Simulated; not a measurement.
Input (RI-MP2/cc-pVQZ):
A basis named .json is the Basis Set Exchange file of that set.

Input for the program:
```yaml
crystal:
  periodic: [false, false, false]
  atoms:
    - {symbol: C, position_ang: [-0.42098647, -1.20903847, -1.56562105]}
    - {symbol: Ge, position_ang: [-0.01305641, -0.09091755, -0.10501566]}
    - {symbol: C, position_ang: [-0.02206094, 1.84642163, -0.62305477]}
    - {symbol: C, position_ang: [-1.37613567, -0.24696648, 1.35765053]}
    - {symbol: C, position_ang: [1.72304384, -0.19651190, 0.97023745]}
    - {symbol: H, position_ang: [-0.47258032, -2.26620230, -1.27828870]}
    - {symbol: H, position_ang: [0.28920614, -1.08848686, -2.39261012]}
    - {symbol: H, position_ang: [0.16346384, 2.49336925, 0.23927464]}
    - {symbol: H, position_ang: [-0.98671575, 2.10679759, -1.06277354]}
    - {symbol: H, position_ang: [0.75338344, 2.03872001, -1.36950103]}
    - {symbol: H, position_ang: [-2.37012009, -0.03193385, 0.96083434]}
    - {symbol: H, position_ang: [-1.38358367, -1.26501312, 1.75639887]}
    - {symbol: H, position_ang: [-1.16323459, 0.44230467, 2.17993460]}
    - {symbol: H, position_ang: [1.82528644, -1.19434196, 1.40628181]}
    - {symbol: H, position_ang: [2.57693369, -0.03230166, 0.30679177]}
    - {symbol: H, position_ang: [1.76260130, 0.54302117, 1.77888551]}
basis:
  gaussian:
    orbitals: cc-pVQZ
    fitting: {mean_field: def2-universal-jkfit, correlation: cc-pVQZ-RIFIT.json}
total_charge: -1
magnetization: {spin_polarized: false}
correlation: {method: mp2, electrons: outside_noble_gas}
```

Output:

```
Functional definition: HF
integrals: 1.68 GiB planned
764 factors; integrals over basis functions are off by at most 4.0e0 eV
1.54 GiB of device memory are held for the factors and their scratch space
mean field: 3.58 GiB planned
mean field evaluation 1: about -60766.6493 eV, gradient 4.0e1 eV
mean field evaluation 2: about -60770.2445 eV, gradient 1.9e1 eV
mean field evaluation 4: about -60771.1353 eV, gradient 1.3e0 eV
mean field evaluation 8: about -60771.1425 eV, gradient 1.1e-6 eV
mean field -60771.14246261 eV, -2233.2982933412 hartree, gradient 1.1e-6 eV, S^2 0.000000; 0 other end points of the search recorded, 0 dependent functions left out
18 core orbitals not correlated
1359 factors; their error is unknown
reference -60771.14246261 eV, -2233.2982933412 hartree; 16, 16 occupied and 584, 584 virtual orbitals, 1359 factors
second order -24.89977820 eV of doubles, -0.00000000 eV of singles
Total energy: -60796.04224081 eV, -2234.2133433122 hartree
```

It need not be the lowest isomer of its formula. Whether it binds its extra electron was not tested at this geometry.
